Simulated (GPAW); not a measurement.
**A computed optical spectrum**

Method: GPAW, LDA, RPA, without spin-orbit coupling, line width 0.15 eV (Lorentzian); metals get a typed carrier damping. The response is along the first axis of the cell.

(E (eV), Im ε): (0.00, 0.00), (0.25, 0.01), (0.50, 0.02), (0.75, 0.03), (1.00, 0.05), (1.25, 0.06), (1.50, 0.08), (1.75, 0.11), (2.00, 0.16), (2.25, 0.25), (2.50, 0.48), (2.75, 1.29), (3.00, 1.99), (3.25, 1.55), (3.50, 2.38), (3.75, 5.59), (4.00, 5.21), (4.25, 2.62), (4.50, 2.50), (4.75, 4.36), (5.00, 6.61), (5.25, 4.62), (5.50, 3.52), (5.75, 5.29), (6.00, 5.77), (6.25, 4.14), (6.50, 2.20), (6.75, 1.46), (7.00, 0.97), (7.25, 1.05), (7.50, 1.57), (7.75, 1.80), (8.00, 2.11), (8.25, 2.64), (8.50, 2.12), (8.75, 3.29), (9.00, 4.06), (9.25, 4.54), (9.50, 4.37), (9.75, 4.12), (10.00, 3.88), (10.25, 4.38), (10.50, 4.44), (10.75, 3.14), (11.00, 2.39), (11.25, 1.91), (11.50, 1.92), (11.75, 1.81), (12.00, 1.71)

To which candidate does it belong?
A. TiO2 (P4_2/mnm)
B. K2S (Fm-3m)
C. KTaO3 (Pm-3m)

C. KTaO3 (Pm-3m): ε∞ = 4.99 along the first axis, strongest peak along the first axis at 5.02 eV. The others: TiO2 (P4_2/mnm), ε∞ = 6.82 along the first axis, strongest peak along the first axis at 3.76 eV; K2S (Fm-3m), ε∞ = 3.01 along the first axis, strongest peak along the first axis at 5.33 eV.

Wall times in the study that this comes from, which may hold more runs than are used here (GPAW, LDA, cutoff 500 eV), on shared hosts:

| run | formula | atoms | k-mesh | local-field cutoff | hardware | wall time |
| --- | --- | --- | --- | --- | --- | --- |
| SCF | KTaO3 | 5 | 6×6×6 | – | 1 thread of Arm Neoverse V2 | 15 s |
| states at fixed density | KTaO3 | 5 | 8×8×8 | – | 1 thread of Arm Neoverse V2 | 52 s |
| dielectric function | KTaO3 | 5 | 8×8×8 | 30 eV | 1 thread of Arm Neoverse V2 | 12 s |
| SCF | TiO2 | 6 | 5×5×8 | – | 1 thread of Arm Neoverse V1 | 50 s |
| states at fixed density | TiO2 | 6 | 7×7×10 | – | 1 thread of Arm Neoverse V1 | 6.2 min |
| dielectric function | TiO2 | 6 | 7×7×10 | 50 eV | 1 thread of Arm Neoverse V1 | 44 s |
| SCF | K2S | 3 | 5×5×5 | – | 1 thread of Arm Neoverse V1 | 7.6 s |
| states at fixed density | K2S | 3 | 16×16×16 | – | 1 thread of Arm Neoverse V1 | 11 min |
| dielectric function | K2S | 3 | 16×16×16 | 50 eV | 1 thread of Arm Neoverse V1 | 85 s |

Each time is that of one step. Some steps read the files of earlier runs, which need not all be listed here.
